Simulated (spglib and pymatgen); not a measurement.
This cell was written in a non-standard basis with a shifted origin.

```xyz
8
Lattice="0.0000 0.0000 10.4183 4.1501 4.1501 0.0000 0.0000 4.1501 10.4183" Properties=species:S:1:pos:R:3 pbc="T T T"
As     0.5135     3.5815    12.2651
As     2.5886     5.6565     9.2494
As     2.5886     5.6565    15.2808
Rb     0.5135     3.5815    17.4742
Zn     2.5886     3.5815     3.4898
Zn     2.5886     3.5815    10.6221
Zn     0.5135     1.5064     3.4898
Zn     0.5135     1.5064    10.6221
```

Find the space group, the conventional cell and the occupied Wyckoff positions.

Tetragonal, point group 4/mmm, Pearson symbol tP8; the primitive cell holds 8 atoms. Sites, in one of the equivalent choices of origin:

Space group P4/mmm (No. 123); a = 4.1501 Å, b = 4.1501 Å, c = 10.4183 Å, α = 90.00°, β = 90.00°, γ = 90.00°

```csv
atom,site,symmetry,x,y,z
Rb,1b,4/mmm,0.0000,0.0000,0.5000
Zn,4i,2mm.,0.0000,0.5000,0.1577
As,1a,4/mmm,0.0000,0.0000,0.0000
As,2h,4mm,0.5000,0.5000,0.2895
```

Structure: Materials Project mp-975144, relaxed with DFT. (spglib and pymatgen; tolerance 0.01 Å.)
